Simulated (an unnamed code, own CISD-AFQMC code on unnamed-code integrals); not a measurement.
CH3N, SMILES `[CH]N` (excited triplet) (charge 0, multiplicity 3). This triplet is an excited state, 1.55 eV above the relaxed singlet at the level composite: frozen-core CCSD(T) with HF/cc-pVQZ and the correlation energy extrapolated as X^-3 from cc-pVTZ and cc-pVQZ, plus CCSDT(Q) minus CCSD(T) in cc-pVDZ // PBE0-D3(BJ)/def2-TZVP (unnamed code).

Cartesian coordinates (Å):
SMILES: [CH]N
```xyz
5

C      0.7921    -0.1914     0.3112
N     -0.4670     0.0949    -0.1247
H      1.6994    -0.1189    -0.2886
H     -0.9157     0.9006     0.2928
H     -1.1088    -0.6852    -0.1908
```
Charge 0, spin multiplicity 3.

Frozen-core energies in cc-pVDZ from the unnamed code at a geometry from PBE0-D3(BJ)/def2-TZVP; the HF reference has <S^2> = 2.01 and the T1 diagnostic is 0.019.

| level | energy (Ha) |
|---|---|
| HF | -93.96547 |
| MP2 | -94.22789 |
| CCSD | -94.25512 |

Estimate the energies of CCSD(T), CCSDT, phaseless AFQMC, CISD trial (own CISD-AFQMC code on the unnamed code integrals; ±0.29 mHa) and CCSDT(Q), and give each level's difference from CCSDT(Q).


| level | energy (Ha) | difference from CCSDT(Q) (mHa) |
|---|---|---|
| MP2 | -94.22789 | 35.44 |
| CCSD | -94.25512 | 8.22 |
| CCSD(T) | -94.26217 | 1.16 |
| CCSDT | -94.26281 | 0.52 |
| phaseless AFQMC, CISD trial (own CISD-AFQMC code on the unnamed code integrals; ±0.29 mHa) | -94.26330 | 0.03 |
| CCSDT(Q) | -94.26333 | 0.00 |
